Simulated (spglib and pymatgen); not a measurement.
Zr6Fe23 structure problem

```yaml
crystal:
  lattice:
    - [0.00000, 5.86988, 5.86988]
    - [5.86988, 0.00000, 5.86988]
    - [5.86988, 5.86988, 0.00000]
  atoms:
    - { symbol: Zr, position: [0.20455, 0.20455, 0.79545] }
    - { symbol: Zr, position: [0.79545, 0.79545, 0.20455] }
    - { symbol: Zr, position: [0.79545, 0.20455, 0.20455] }
    - { symbol: Zr, position: [0.20455, 0.79545, 0.79545] }
    - { symbol: Zr, position: [0.20455, 0.79545, 0.20455] }
    - { symbol: Zr, position: [0.79545, 0.20455, 0.79545] }
    - { symbol: Fe, position: [0.17327, 0.17327, 0.17327] }
    - { symbol: Fe, position: [0.82673, 0.82673, 0.82673] }
    - { symbol: Fe, position: [0.51981, 0.82673, 0.82673] }
    - { symbol: Fe, position: [0.48019, 0.17327, 0.17327] }
    - { symbol: Fe, position: [0.17327, 0.17327, 0.48019] }
    - { symbol: Fe, position: [0.82673, 0.82673, 0.51981] }
    - { symbol: Fe, position: [0.82673, 0.51981, 0.82673] }
    - { symbol: Fe, position: [0.17327, 0.48019, 0.17327] }
    - { symbol: Fe, position: [0.00000, 0.50000, 0.00000] }
    - { symbol: Fe, position: [0.50000, 0.00000, 0.00000] }
    - { symbol: Fe, position: [0.50000, 0.00000, 0.50000] }
    - { symbol: Fe, position: [0.00000, 0.50000, 0.50000] }
    - { symbol: Fe, position: [0.00000, 0.00000, 0.50000] }
    - { symbol: Fe, position: [0.50000, 0.50000, 0.00000] }
    - { symbol: Fe, position: [0.62155, 0.13535, 0.62155] }
    - { symbol: Fe, position: [0.37845, 0.86465, 0.37845] }
    - { symbol: Fe, position: [0.37845, 0.37845, 0.37845] }
    - { symbol: Fe, position: [0.62155, 0.62155, 0.62155] }
    - { symbol: Fe, position: [0.13535, 0.62155, 0.62155] }
    - { symbol: Fe, position: [0.86465, 0.37845, 0.37845] }
    - { symbol: Fe, position: [0.37845, 0.37845, 0.86465] }
    - { symbol: Fe, position: [0.62155, 0.62155, 0.13535] }
    - { symbol: Fe, position: [0.50000, 0.50000, 0.50000] }
```

Question: Convert this structure to an XYZ file.

Answer: 
```xyz
29
Lattice="0.0000 5.8699 5.8699 5.8699 0.0000 5.8699 5.8699 5.8699 0.0000" Properties=species:S:1:pos:R:3 pbc="T T T"
Zr     5.8699     5.8699     2.4014
Zr     5.8699     5.8699     9.3384
Zr     2.4014     5.8699     5.8699
Zr     9.3384     5.8699     5.8699
Zr     5.8699     2.4014     5.8699
Zr     5.8699     9.3384     5.8699
Fe     2.0341     2.0341     2.0341
Fe     9.7056     9.7056     9.7056
Fe     9.7056     7.9040     7.9040
Fe     2.0341     3.8357     3.8357
Fe     3.8357     3.8357     2.0341
Fe     7.9040     7.9040     9.7056
Fe     7.9040     9.7056     7.9040
Fe     3.8357     2.0341     3.8357
Fe     2.9349     0.0000     2.9349
Fe     0.0000     2.9349     2.9349
Fe     2.9349     5.8699     2.9349
Fe     5.8699     2.9349     2.9349
Fe     2.9349     2.9349     0.0000
Fe     2.9349     2.9349     5.8699
Fe     4.4429     7.2968     4.4429
Fe     7.2968     4.4429     7.2968
Fe     4.4429     4.4429     4.4429
Fe     7.2968     7.2968     7.2968
Fe     7.2968     4.4429     4.4429
Fe     4.4429     7.2968     7.2968
Fe     7.2968     7.2968     4.4429
Fe     4.4429     4.4429     7.2968
Fe     5.8699     5.8699     5.8699
```

Structure: Materials Project mp-582924, relaxed with DFT. Analysis: spglib and pymatgen, 0.01 Å.
